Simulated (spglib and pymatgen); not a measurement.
# LaRu2: a form to analyse

A powder of LaRu2 is cubic.

Simulated powder pattern, Cu Kα, λ = 1.54184 Å (kinematic, ideal powder, no thermal factors, no anomalous dispersion; the 18 strongest lines at most, above 1 %, up to 2θ = 90°):

```json
[
 {"2θ (°)": "32.99", "I/Imax (%)": "36"},
 {"2θ (°)": "38.89", "I/Imax (%)": "100"},
 {"2θ (°)": "40.69", "I/Imax (%)": "32"},
 {"2θ (°)": "47.34", "I/Imax (%)": "1.8"},
 {"2θ (°)": "58.91", "I/Imax (%)": "13"},
 {"2θ (°)": "62.87", "I/Imax (%)": "31"},
 {"2θ (°)": "69.19", "I/Imax (%)": "26"},
 {"2θ (°)": "78.81", "I/Imax (%)": "5.8"},
 {"2θ (°)": "82.32", "I/Imax (%)": "11"},
 {"2θ (°)": "83.49", "I/Imax (%)": "11"}
]
```

Index the lines and give the lattice centring and cell parameters.

With 1/d² = (h² + k² + l²)/a², the values of sin²θ stand in the ratios 8 : 11 : 12 : 16 : 24 : 27 : 32 : 40 : 43 : 44. Centring F, a = b = c = 7.680 Å, α = β = γ = 90.00°. Lines: 32.99° (220), 38.89° (311), 40.69° (222), 47.34° (400), 58.91° (422), 62.87° (511)+(333), 69.19° (440), 78.81° (620), 82.32° (533), 83.49° (622). The structure behind the pattern has space group Fd-3m, origin choice 1 (No. 227); the lines alone need not fix it.

Coordinates from mp-2019 of the Materials Project (computed, not measured). Worked out with spglib and pymatgen to 0.01 Å.
